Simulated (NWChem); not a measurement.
|  | SMILES | formula | geometry optimised at |
|---|---|---|---|
| A | B(C)(I)O | CH4BIO | PBE-D3(BJ)/def2-SVP |
| B | [Cr]([SH])(=[O])([SH])=[S] | CrH2S3O | PBE-D3(BJ)/def2-SVP |
| C | C[O][SnH2][Cl] | CH5ClOSn | PBE0/def2-SVP |
| D | [NH]=[Ti]([NH2])[F] | TiN2H3F | PBE0/def2-SVP |

### Question
Rank by dipole moment, lowest first, as NWChem gives it at B3LYP/def2-SVP; def2 core potentials past Kr. Flexible species stand in one conformer each, which need not be the lowest.

### Answer
A (0.95 D), D (1.69 D), C (1.95 D), B (2.74 D)
